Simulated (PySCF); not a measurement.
Gas-phase reaction: 2 GaCl + O ⇌ Ga2O + Cl2

Method: PySCF energies (xtb for GFN2) plus ideal-gas RRHO corrections (1 bar). † marks an energy on the PBE0/def2-TZVP geometry and frequencies; other levels use their own. MP2 and CCSD(T) freeze the core. Open shells (unrestricted): O (multiplicity 3, electronic degeneracy 9); the rest are closed-shell singlets. GFN2 has no spin-polarisation term. Spin-orbit splitting is ignored; it lowers the true energy and changes the entropy of O. B3LYP is the form with VWN-RPA correlation. Ga: all electrons, no relativistic terms. MP2 isn't extrapolated to the basis-set limit; its ΔH°(298 K) is -179.4 kJ in def2-SVP and -222.8 kJ in def2-TZVPP. CCSD(T) isn't extrapolated to the basis-set limit; its ΔH°(298 K) is -148.8 kJ in def2-SVP and -186.1 kJ in def2-TZVPP. The harmonic model lacks anharmonicity and excited electronic states, which grow with temperature; levels with a mode under 35 cm⁻¹ are left out. Soft modes under 120 cm⁻¹ make the harmonic entropy rough for Ga2O.

ΔH° and ΔS° at 298 K: B3LYP/def2-TZVP† -189 kJ, -132 J/K; BLYP/def2-TZVP† -218 kJ, -132 J/K; CCSD(T)/def2-SVP† -149 kJ, -132 J/K; GFN2-xTB -617 kJ, -140 J/K; MP2/def2-SVP† -179 kJ, -132 J/K.

Q: With the heat capacities included, give log10 K (1 bar) at 600, 1000, 1800, 2000, 2500 K from B3LYP/def2-TZVP†, BLYP/def2-TZVP†, CCSD(T)/def2-SVP†, GFN2-xTB, MP2/def2-SVP†.

A: 
| T (K) | B3LYP/def2-TZVP† | BLYP/def2-TZVP† | CCSD(T)/def2-SVP† | GFN2-xTB | MP2/def2-SVP† |
|---|---|---|---|---|---|
| 600 | 9.5 | 12.0 | 6.0 | 46.4 | 8.7 |
| 1000 | 2.9 | 4.5 | 0.9 | 25.0 | 2.5 |
| 1800 | -1.4 | -0.6 | -2.6 | 10.7 | -1.7 |
| 2000 | -1.9 | -1.2 | -3.0 | 8.9 | -2.2 |
| 2500 | -2.9 | -2.3 | -3.7 | 5.7 | -3.1 |
